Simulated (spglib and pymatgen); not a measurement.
## SmZnGe in P6₃/mmc

Space group P6₃/mmc (No. 194); a = b = 4.230 Å, c = 16.313 Å, α = β = 90.00°, γ = 120.00°

```tsv
atom	site	symmetry	x	y	z
Sm	2b	-6m2	0.0000	0.0000	0.2500
Sm	2a	-3m.	0.0000	0.0000	0.0000
Zn	4f	3m.	0.3333	0.6667	0.1431
Ge	4f	3m.	0.6667	0.3333	0.1156
```

What layers does a cut along (100) meet, and what is the surface unit cell?

Surface mesh 4.230 Å × 16.313 Å, angle 90.0°, area 69.00 Å². The stacking repeats (up to a lateral shift) every 3.663 Å. Layers (atoms within 0.1 Å grouped), per mesh:

```tsv
layer	height (Å)	atoms	gap to next (Å)
1	0.00	Sm4	1.22
2	1.22	Ge2 Zn2	1.22
3	2.44	Ge2 Zn2	1.22
```

Coordinates from mp-1208849 of the Materials Project (computed, not measured). By spglib and pymatgen, symprec 0.01 Å.
